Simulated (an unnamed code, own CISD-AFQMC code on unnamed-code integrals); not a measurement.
CH4Si, SMILES `C[SiH]` (charge 0, multiplicity 1).

Cartesian coordinates (Å):
SMILES: C[SiH]
```xyz
6

C     -0.5234    -0.0780    -0.0423
Si     1.2502    -0.7292    -0.2556
H     -1.2895    -0.7940    -0.3395
H     -0.6548     0.8437    -0.6222
H     -0.6905     0.2056     1.0042
H      1.9079     0.5519     0.2554
```
Charge 0, multiplicity 1.

Frozen-core energies in cc-pVDZ from the unnamed code at a geometry from B3LYP-D3(BJ)/def2-TZVP; the HF reference has <S^2> = 0.00 (restricted, and unstable towards unrestricted orbitals) and the T1 diagnostic is 0.012.

```json
[
 {"level": "HF", "energy (Ha)": "-329.06616"},
 {"level": "MP2", "energy (Ha)": "-329.29855"},
 {"level": "CCSD", "energy (Ha)": "-329.33819"},
 {"level": "CCSD(T)", "energy (Ha)": "-329.34539"}
]
```

Problem. Estimate the energies of CCSDT, phaseless AFQMC, CISD trial (own CISD-AFQMC code on the unnamed code integrals; ±0.39 mHa) and CCSDT(Q), and give each level's difference from CCSDT(Q).

Solution. 
| level | energy (Ha) | difference from CCSDT(Q) (mHa) |
|---|---|---|
| MP2 | -329.29855 | 48.15 |
| CCSD | -329.33819 | 8.50 |
| CCSD(T) | -329.34539 | 1.30 |
| CCSDT | -329.34629 | 0.41 |
| phaseless AFQMC, CISD trial (own CISD-AFQMC code on the unnamed code integrals; ±0.39 mHa) | -329.34636 | 0.34 |
| CCSDT(Q) | -329.34669 | 0.00 |
